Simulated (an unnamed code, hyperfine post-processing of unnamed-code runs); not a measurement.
# A contact shift by hand: 7Li in Li3VSiO5

A spin-polarised calculation (DFT, PBEsol+U, plane-wave PAW, default files (PAW set soft_2), collinear spin, scalar-relativistic; the unnamed code) with all V moments parallel (S = 1 each) puts a spin density ρ↑ − ρ↓ of 0.004069 e/Å³, counted along the moments, at one Li nucleus (4 V through links of 83 to 88° (6) and 166° (1)). Take g = 2, spin-only moments and Θ = 0 K (a pure Curie law); γ/2π of 7Li is 16.5483 MHz/T.

**Task.** Find the contact field, the hyperfine constant and the contact shift at 298 K and 250 K, supposing that the crystal is a paramagnet with these local moments at both.

1. A spin density ρ_s carries a moment density μB ρ_s, and the contact field is B_c = (2μ₀/3) μB ρ_s. For 1 e/Å³ that is 7.769 T, so B_c = 0.03161 T.

2. With H = A S·I summed over the ions, A = γB_c/(2πS) = 16.5483 × 0.03161 / 1 = 0.523 MHz.

3. In a field B0 the paramagnet reaches only a fraction of saturation, M/M_sat = g μB (S + 1) B0 / [3 k_B (T − Θ)]. At 298 K this is 3.0054e-03 per tesla, or 1.41 % at 4.7 T.

4. The shift is that fraction of B_c over B0, so B0 drops out: δ = 0.03161 × 3.0054e-03 × 10⁶ = 95 ppm at 298 K.

5. At 250 K it scales by (298 − Θ)/(250 − Θ) = 1.192, to 113 ppm.

6. The sign says that the spin at the nucleus is parallel to the V moments, as where half-filled orbitals delocalise onto the site. Over this level and the 2 others of the session's ladder with the same moment and an open gap (any hybrids aside), the field runs from 0.0270 to 0.0316 T. Orbital and pseudocontact parts are not included.

Wall times in the study that this comes from, which may hold more runs than are used here (unnamed code, Li3VSiO5, 20 atoms, cutoff 420 eV), all on 4 threads of Intel Xeon 6975P-C (Granite Rapids), shared host:

| run | level | k-mesh | runs | wall time |
| --- | --- | --- | --- | --- |
| relaxation of atoms and fields at the nuclei | PBEsol+U, spin-polarised | 4×4×3 | 1 | 83 s |
| SCF and fields at the nuclei | PBEsol+U, spin-polarised | 4×4×4 | 3 | 31 to 48 s each |
| SCF and fields at the nuclei | LDA+U, spin-polarised | 4×4×4 | 1 | 25 s |
| SCF and fields at the nuclei (altered settings) | LDA+U, spin-polarised | 4×4×4 | 1 | 38 s |

[Hosts, paths, dates, database ids (printed as entryN), source tags and the programs' standing remarks are cut or masked in the printed files.]
